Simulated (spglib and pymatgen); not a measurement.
K₃AsF₆: cubic, a = 9.1677 Å, b = 9.1677 Å, c = 9.1677 Å, α = 90.00°, β = 90.00°, γ = 90.00°.

**Question.** Compute d for (-1 2 2) and (2 2 -1) and their interplanar angle.

**Answer.** d(-1 2 2) = 3.056 Å, d(2 2 -1) = 3.056 Å, angle between normals 90.0°; both lie in the zone [-2 1 -2].

**Question.** Give the spacings of the planes (2 0 -1) and (301) and the angle between them.

**Answer.** d(2 0 -1) = 4.100 Å, d(301) = 2.899 Å, angle between normals 45.0°; both lie in the zone [0 -1 0].

**Question.** Give the spacings of the planes (3 -2 1) and (3 -2 -1) and the angle between them.

**Answer.** d(3 -2 1) = 2.450 Å, d(3 -2 -1) = 2.450 Å, angle between normals 31.0°; both lie in the zone [230].

Coordinates from mp-1111501 of the Materials Project (computed, not measured). By spglib and pymatgen, symprec 0.01 Å.
